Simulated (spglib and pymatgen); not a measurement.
CsFe$_{2}$F$_{6}$: tetragonal, a = 7.4181 Å, b = 7.4181 Å, c = 10.3021 Å, α = 90.00°, β = 90.00°, γ = 90.00°.

Problem. Give the spacings of the planes (-2 3 3) and (2 -1 -1) and the angle between them.

Solution. d(-2 3 3) = 1.765 Å, d(2 -1 -1) = 3.158 Å, angle between normals 150.1°; both lie in the zone [0 1 -1].

Problem. Give the spacings of the planes (-2 3 2) and (3 -1 1) and the angle between them.

Solution. d(-2 3 2) = 1.911 Å, d(3 -1 1) = 2.287 Å, angle between normals 129.2°; both lie in the zone [5 8 -7].

Problem. Give the spacings of the planes (-1 -2 3) and (1 -2 3) and the angle between them.

Solution. d(-1 -2 3) = 2.386 Å, d(1 -2 3) = 2.386 Å, angle between normals 37.5°; both lie in the zone [032].

Coordinates from mp-1105732 of the Materials Project (computed, not measured). (spglib and pymatgen; tolerance 0.01 Å.)
